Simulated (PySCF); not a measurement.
Si(H)2(vinyl)2 (C₄H₈Si), SMILES C([SiH2]C=C)=C.

Geometry optimised at ωB97X-D3(BJ)/def2-SVP. One conformer was computed; it need not be the lowest.

Level of theory: PySCF with B3LYP/def2-TZVP.

Gas-phase values at a fixed geometry.

| Property | Value |
|---|---|
| total energy | -446.78124 hartree |
| point group | C2 |
| highest occupied level | -7.56 eV |
| lowest empty level | -0.91 eV |
| orbital gap | 6.65 eV |
| dipole moment | 0.69 D |
| quadrupole, principal values (traceless, Buckingham form, about the centre of nuclear charge) | -2.80, -1.51, 4.31 D·Å |
| mean static polarisability | 76.4 bohr³ (11.33 Å³) |
| polarisability, principal values | 59.9, 61.0, 108.3 bohr³ |
